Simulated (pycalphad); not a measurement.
All values are pycalphad results on the COST 507 light-alloy database (1999) (1 atm), not direct measurements. These are 1990s assessments: newer ones move some temperatures and phases.

**Li-37.8Al (at.%): equilibrium cooling sequence**

```tsv
T (K)	phases above	phases below
942.4	LIQUID	ALLI + LIQUID
793.6	ALLI + LIQUID	AL2LI3 + LIQUID
607.6	AL2LI3 + LIQUID	AL2LI3 + AL4LI9
```

Changes were sought between steps of 25 K, so a narrower field can be missed.

Database names, with the compositions (at.%) that they take in these runs: ALLI: Li 53-55 Al 45-47; AL2LI3: Li 60 Al 40; AL4LI9: Li 69 Al 31.
